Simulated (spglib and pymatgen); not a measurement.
## K2MnH2OF5 structure problem

An unreduced description of a crystal follows.

```
CELL_PARAMETERS angstrom
      6.53170     8.23727    -6.03932
      0.00000     8.23727     0.00000
      5.83719    -8.23727     0.00000
ATOMIC_POSITIONS crystal
  F  0.80563 0.77539 0.24403
  F  0.70523 0.95379 0.79293
  F  0.23243 0.98799 0.85433
  F  0.13203 0.67879 0.40323
  F  0.93643 0.99129 0.30543
  F  0.00123 0.46289 0.34183
  F  0.23243 0.50039 0.85433
  F  0.13203 0.10819 0.40323
  F  0.70523 0.46619 0.79293
  F  0.80563 0.34599 0.24403
  H  0.34283 0.76719 0.58353
  H  0.34283 0.95879 0.58353
  H  0.59483 0.68699 0.06373
  H  0.59483 0.49539 0.06373
  K  0.06873 0.77779 0.72423
  K  0.48893 0.35129 0.71793
  K  0.44873 0.10289 0.92933
  K  0.86893 0.67639 0.92303
  Mn 0.96883 0.72709 0.32363
  Mn 0.96883 0.22709 0.32363
  O  0.51693 0.81379 0.20843
  O  0.42073 0.64039 0.43883
```

Question: Reduce this cell to its standard setting and name the space group.

Answer: Monoclinic, point group 2/m, Pearson symbol mP22; the primitive cell holds 22 atoms. Sites, in one of the equivalent choices of origin:

Space group P2₁/m (No. 11); a = 5.8372 Å, b = 8.2373 Å, c = 6.0791 Å, α = γ = 90.00°, β = 96.56°

| atom | site | symmetry | x | y | z |
|---|---|---|---|---|---|
| K | 2e | m | 0.5856 | 0.2500 | 0.0201 |
| K | 2e | m | 0.0005 | 0.7500 | 0.4001 |
| Mn | 2d | -1 | 0.5000 | 0.5000 | 0.5000 |
| H | 4f | 1 | 0.1339 | 0.1542 | 0.1260 |
| O | 2e | m | 0.0671 | 0.2500 | 0.0481 |
| F | 2e | m | 0.4494 | 0.2500 | 0.5324 |
| F | 4f | 1 | 0.2943 | 0.5062 | 0.2364 |
| F | 4f | 1 | 0.7428 | 0.0353 | 0.3368 |

Coordinates from mp-696630 of the Materials Project (computed, not measured). Analysis: spglib and pymatgen, 0.01 Å.
